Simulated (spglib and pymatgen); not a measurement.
An unreduced description of a crystal follows.

```
SmGa2Co
1.0
   -6.16888     6.40836     1.38360
   -4.94180     5.45525     5.18223
    4.14460     1.90406     3.57308
Co Ga Sm
2 4 2
Direct
  0.34566   0.44424   0.37338
  0.49064   0.58922   0.37338
  0.91815   0.01673   0.37338
  0.62583   0.72441   0.37338
  0.91815   0.01673   0.87338
  0.21047   0.30905   0.37338
  0.27553   0.37411   0.87338
  0.56077   0.65935   0.87338
```

**Question.** Find the space group, the conventional cell and the occupied Wyckoff positions.

**Answer.** Orthorhombic, point group mmm, Pearson symbol oS16; the primitive cell holds 8 atoms. Sites, in one of the equivalent choices of origin:

Space group Cmmm (No. 65); a = 4.1041 Å, b = 17.5300 Å, c = 4.0898 Å, α = 90.00°, β = 90.00°, γ = 90.00°

| atom | site | symmetry | x | y | z |
|---|---|---|---|---|---|
| Sm | 4i | m2m | 0.0000 | 0.1426 | 0.0000 |
| Ga | 2d | mmm | 0.5000 | 0.5000 | 0.5000 |
| Ga | 2b | mmm | 0.0000 | 0.5000 | 0.0000 |
| Ga | 4j | m2m | 0.5000 | 0.2077 | 0.5000 |
| Co | 4j | m2m | 0.5000 | 0.0725 | 0.5000 |

Structure: Materials Project mp-980004, relaxed with DFT. By spglib and pymatgen, symprec 0.01 Å.
